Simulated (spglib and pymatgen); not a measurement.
## Al2Pd in Fm-3m

Space group Fm-3m (No. 225); a = b = c = 5.8991 Å, α = β = γ = 90.00°

```
atom  site  symmetry       x       y       z
----  ----  --------  ------  ------  ------
Al      8c      -43m  0.2500  0.2500  0.2500
Pd      4a      m-3m  0.0000  0.0000  0.0000
```

Problem. Describe the stacking of atomic layers parallel to (211) and the surface mesh of an ideal cut.

Solution. Surface mesh 4.171 Å × 10.217 Å, angle 90.0°, area 42.62 Å². The stacking repeats (up to a lateral shift) every 1.204 Å. Layers (atoms within 0.1 Å grouped), per mesh:

```tsv
layer	height (Å)	atoms	gap to next (Å)
1	0.00	Al2 Pd	1.20
```

Coordinates from mp-16522 of the Materials Project (computed, not measured). (spglib and pymatgen; tolerance 0.01 Å.)
